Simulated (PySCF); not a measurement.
Gas-phase reaction: SnHCl3 + HCl ⇌ SnH2Cl2 + Cl2

Computed with PySCF and rigid-rotor harmonic-oscillator thermochemistry at 1 bar. † marks an energy on the PBE0/def2-TZVP geometry and frequencies. All species are closed-shell singlets. Sn: scalar-relativistic def2 core potential, no spin-orbit coupling. SnHCl3, SnH2Cl2: computed as isolated molecules; such fragments, hydroxides, amides, oligomers or adducts are transient or little studied in the gas.

| level | ΔH°(298 K), kJ |
|---|---|
| BLYP/def2-TZVP† | … |
| HF/def2-TZVP† | 266 |
| M06-2X/def2-TZVP† | … |
| PBE0/def2-QZVP† | 247 |
| r2SCAN/def2-TZVP† | 254 |

**Question.** Complete the blanks.

**Answer.** 
- BLYP/def2-TZVP†, ΔH°(298 K), kJ: 230
- M06-2X/def2-TZVP†, ΔH°(298 K), kJ: 258
